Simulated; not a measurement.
Habitual settings against a tight run: Al3Ir (P1, 8 atoms in the cell)

Self-consistent single point.

```xyz
8
Lattice="4.2701 0.0000 0.0000 -2.1351 3.6980 0.0000 0.0000 0.0000 7.7408" Properties=species:S:1:pos:R:3 pbc="T T T"
Al     0.0307    -0.0571     1.8315
Al    -0.0221     0.0144     5.6661
Al     0.0905     2.4326     4.5436
Al     2.1551     1.2302     3.3108
Al     2.0206     1.2186     0.6830
Al     0.1474     2.4879     7.2099
Ir    -0.0121     2.4533     1.9142
Ir     1.9951     1.3141     5.8040
```

Method: LDA (PW92), PAW files made with PBE (plane waves).

Base settings: basis.ecutwfc = 420 eV; kpoints.mp_grid.grid = 7 7 4; kpoints.mp_grid.shift = 0.5 0.5 0.5; hamiltonian.xc = lda; hamiltonian.pseudopotentials = {kind: paw} (the program's default PAW files); scf.occupations.method = cold; scf.occupations.width = 0.2 eV.

Tight run (finer mesh or higher cutoff; not a proven limit): basis.ecutwfc: 420 eV → 590 eV; kpoints.mp_grid.grid: 7 7 4 → 10 10 6; scf.convergence.dr2_threshold: default (1e-07 eV) → 1e-09 eV. It gave Fermi level (on the code's own zero) 12.49 eV; pressure -1.51 GPa; largest force (vector length) 1.533 eV/Å.

Quick runs, as changes from the base:
- A: the base itself
- B: basis.ecutwfc: 420 eV → 335 eV; kpoints.mp_grid.grid: 7 7 4 → 2 2 2; scf.occupations.method: cold → fermi_dirac
- C: basis.ecutwfc: 420 eV → 250 eV; kpoints.mp_grid.grid: 7 7 4 → 3 3 3; scf.occupations.method: cold → gaussian; scf.occupations.width: 0.2 eV → 0.5 eV; scf.convergence.dr2_threshold: default (1e-07 eV) → 0.0001 eV
- D: basis.ecutwfc: 420 eV → 210 eV; kpoints.mp_grid.grid: 7 7 4 → 8 8 8; hamiltonian.xc: lda → pbesol; scf.convergence.dr2_threshold: default (1e-07 eV) → 0.0001 eV [PBEsol]
- E: basis.ecutwfc: 420 eV → 210 eV; kpoints.mp_grid.grid: 7 7 4 → 2 2 2; hamiltonian.xc: lda → pbesol; scf.occupations.method: cold → gaussian; scf.occupations.width: 0.2 eV → 0.136 eV [PBEsol]
- F: basis.ecutwfc: 420 eV → 295 eV; kpoints.mp_grid.grid: 7 7 4 → 8 8 8

Energies are extrapolated to zero smearing width, which holds to low order in the width alone.

Dashes: time of B, C, E, under 30 s; energy of D, E, another energy zero.

† marks runs with another functional, U, potentials or spin treatment: their distance from the tight run is not a convergence error alone.

The count of work is k-points × plane waves × bands × iterations; it is no time. Core times come from one kind of shared machine and are given to one figure; runs under 30 s give none.

Pressures in the table are the program's without its Pulay estimate, at a fixed set of plane waves; the tight run's value above holds the estimate.

The starting cell comes from a database of computed structures (which also holds hypothetical and non-ambient phases and stackings), without a prior relaxation at this level. Its atoms were displaced at random from the sites of space group no. 194. Spin polarisation is off. In the base run, forces exceed 1 eV/Å.

```tsv
run	energy less tight (meV/atom)	pressure less tight (GPa)	largest miss in a force vector (eV/Å)	count of work / tight	core time / tight (rough)
A	-0.4	-0.03	0.014	0.17	0.2
B	6.5	-0.18	0.397	0.0052	–
C	303.3	-20.16	0.181	0.0091	–
D†	–	-64.78	0.150	0.12	0.2
E†	–	-64.47	0.517	0.0025	–
F	48.4	-3.94	0.041	0.26	0.3
```

Among the runs at the tight run's level, the energy misses run from 0.4 to 303.3 meV/atom.

Keys are those of the program.
